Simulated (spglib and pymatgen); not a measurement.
# Ba₂HoTaO₆: a form to analyse

Space group I4/m (No. 87); a = b = 6.014 Å, c = 8.531 Å, α = β = γ = 90.00°

| atom | site | symmetry | x | y | z |
|---|---|---|---|---|---|
| Ba | 4d | -4.. | 0.0000 | 0.5000 | 0.2500 |
| Ho | 2a | 4/m.. | 0.0000 | 0.0000 | 0.0000 |
| Ta | 2b | 4/m.. | 0.0000 | 0.0000 | 0.5000 |
| O | 8h | m.. | 0.2837 | 0.2439 | 0.0000 |
| O | 4e | 4.. | 0.0000 | 0.0000 | 0.2636 |

Task: Which lines does a powder of this crystal give with Mo Kα radiation (λ = 0.71073 Å)?

Result: Simulated powder pattern, Mo Kα, λ = 0.71073 Å (kinematic, ideal powder, no thermal factors, no anomalous dispersion; the 30 strongest lines at most, above 1 %, up to 2θ = 45°):

```csv
2θ (°),I/Imax (%),hkl
9.56,2.3,(002)
9.59,4.5,(110)
13.55,100,(112)
13.57,50,(200)
19.18,15,(004)
19.24,30,(220)
21.49,1.2,(114)
21.53,1.2,(222)
21.54,1.3,(130)+(310)
23.57,24,(204)
23.61,48,(132)+(312)
27.30,21,(224)
27.34,11,(400)
29.00,1.0,(134)+(314)
30.56,11,(116)
30.64,11,(332)
30.64,12,(420)+(240)
33.62,11,(404)
36.37,13,(136)+(316)
36.41,13,(424)+(244)
36.43,13,(512)+(152)
38.93,1.7,(008)
39.05,3.2,(440)
41.41,4.2,(208)
41.46,4.3,(336)
41.52,8.6,(352)+(532)
41.53,2.2,(600)
43.78,4.5,(228)
43.86,4.3,(444)
43.89,4.3,(260)+(620)
```

Coordinates from mp-13000 of the Materials Project (computed, not measured). By spglib and pymatgen, symprec 0.01 Å.
